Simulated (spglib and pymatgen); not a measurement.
Simulated powder pattern, Co Kα, λ = 1.79026 Å (kinematic, ideal powder, no thermal factors, no anomalous dispersion; the 14 strongest lines at most, above 1 %, up to 2θ = 90°):

```
2θ (°)  I/Imax (%)
------  ----------
14.35           51
14.71          100
17.72           52
20.21           23
23.70           15
24.04           14
30.48           17
33.33           27
34.85           22
35.50           14
35.59           21
36.96           20
38.22           14
46.05           15
```

Which structure gives this pattern?
A) NaCr(PS3)2, Fdd2 (No. 43), a = 8.2161 Å, b = 11.2005 Å, c = 20.9722 Å, α = β = γ = 90.00°
B) NaYb(PS3)2, P-1 (No. 2), a = 7.3224 Å, b = 7.3448 Å, c = 9.8757 Å, α = 87.28°, β = 75.24°, γ = 87.97°
C) NaEr(PS3)2, P-1 (No. 2), a = 6.9997 Å, b = 7.1835 Å, c = 9.1767 Å, α = 86.55°, β = 87.95°, γ = 87.72°
D) NaSb(PS3)2, P2₁ (No. 4), a = 6.6429 Å, b = 7.7028 Å, c = 9.6038 Å, α = γ = 90.00°, β = 93.39°

C, NaEr(PS3)2, P-1 (No. 2), a = 6.9997 Å, b = 7.1835 Å, c = 9.1767 Å, α = 86.55°, β = 87.95°, γ = 87.72°

Other candidates: NaYb(PS3)2, DFT-relaxed, Materials Project mp-10838; NaSb(PS3)2, DFT-relaxed, Materials Project mp-561303; NaCr(PS3)2, DFT-relaxed, Materials Project mp-1210128.

Coordinates from mp-12384 of the Materials Project (computed, not measured). By spglib and pymatgen, symprec 0.01 Å.
